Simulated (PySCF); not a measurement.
C₈H₈, SMILES C=c1ccc(=C)cc1.

The structure is a stationary point at PBE-D3(BJ)/def2-SVP.

Two levels are set side by side: PBE/def2-TZVP (PySCF) and HF/def2-TZVP (PySCF). Same geometry, gas phase. Differences are taken from unrounded values.

| quantity | HF | PBE | PBE minus HF |
|---|---|---|---|
| orbital gap (eV) | 8.93 | 2.37 | -6.56 |
| highest occupied level (eV) | -7.40 | -5.07 | 2.33 |
| lowest empty level (eV) | 1.53 | -2.70 | -4.23 |

Without exact exchange PBE keeps part of each electron's self-repulsion, which lifts occupied levels and narrows the gap. Differences between two approximate levels are no errors against the true value.

Rough cost on one machine, each run with all the roots and properties that it gave: HF against PBE about 1/5.
